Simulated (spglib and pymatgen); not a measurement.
Space group I4mm (No. 107); a = 4.152 Å, b = 4.152 Å, c = 23.876 Å, α = 90.00°, β = 90.00°, γ = 90.00°

| atom | site | symmetry | x | y | z |
|---|---|---|---|---|---|
| Tl | 2a | 4mm | 0.0000 | 0.0000 | 0.1661 |
| Tl | 2a | 4mm | 0.0000 | 0.0000 | 0.0010 |
| Pd | 4b | 2mm. | 0.0000 | 0.5000 | 0.4161 |
| Pd | 4b | 2mm. | 0.0000 | 0.5000 | 0.0842 |
| Pd | 2a | 4mm | 0.0000 | 0.0000 | 0.5003 |
| Pd | 4b | 2mm. | 0.0000 | 0.5000 | 0.2496 |
| Pd | 2a | 4mm | 0.0000 | 0.0000 | 0.3311 |
| Pd | 2a | 4mm | 0.0000 | 0.0000 | 0.6676 |
| Pb | 2a | 4mm | 0.0000 | 0.0000 | 0.8342 |

### Question
Generate every atomic position in the conventional cell.

### Answer
24 atoms, in fractional coordinates:

```json
[
 {"atom": "Tl", "x": "0.0000", "y": "0.0000", "z": "0.1661"},
 {"atom": "Tl", "x": "0.5000", "y": "0.5000", "z": "0.6661"},
 {"atom": "Tl", "x": "0.0000", "y": "0.0000", "z": "0.0010"},
 {"atom": "Tl", "x": "0.5000", "y": "0.5000", "z": "0.5010"},
 {"atom": "Pd", "x": "0.0000", "y": "0.5000", "z": "0.4161"},
 {"atom": "Pd", "x": "0.0000", "y": "0.5000", "z": "0.9161"},
 {"atom": "Pd", "x": "0.5000", "y": "0.0000", "z": "0.4161"},
 {"atom": "Pd", "x": "0.5000", "y": "0.0000", "z": "0.9161"},
 {"atom": "Pd", "x": "0.0000", "y": "0.5000", "z": "0.0842"},
 {"atom": "Pd", "x": "0.0000", "y": "0.5000", "z": "0.5842"},
 {"atom": "Pd", "x": "0.5000", "y": "0.0000", "z": "0.0842"},
 {"atom": "Pd", "x": "0.5000", "y": "0.0000", "z": "0.5842"},
 {"atom": "Pd", "x": "0.0000", "y": "0.0000", "z": "0.5003"},
 {"atom": "Pd", "x": "0.5000", "y": "0.5000", "z": "0.0003"},
 {"atom": "Pd", "x": "0.0000", "y": "0.5000", "z": "0.2496"},
 {"atom": "Pd", "x": "0.0000", "y": "0.5000", "z": "0.7496"},
 {"atom": "Pd", "x": "0.5000", "y": "0.0000", "z": "0.2496"},
 {"atom": "Pd", "x": "0.5000", "y": "0.0000", "z": "0.7496"},
 {"atom": "Pd", "x": "0.0000", "y": "0.0000", "z": "0.3311"},
 {"atom": "Pd", "x": "0.5000", "y": "0.5000", "z": "0.8311"},
 {"atom": "Pd", "x": "0.0000", "y": "0.0000", "z": "0.6676"},
 {"atom": "Pd", "x": "0.5000", "y": "0.5000", "z": "0.1676"},
 {"atom": "Pb", "x": "0.0000", "y": "0.0000", "z": "0.8342"},
 {"atom": "Pb", "x": "0.5000", "y": "0.5000", "z": "0.3342"}
]
```

The structure is the DFT-relaxed one (GGA, GGA+U or r2SCAN) of Materials Project entry mp-1216602. Worked out with spglib and pymatgen to 0.01 Å.
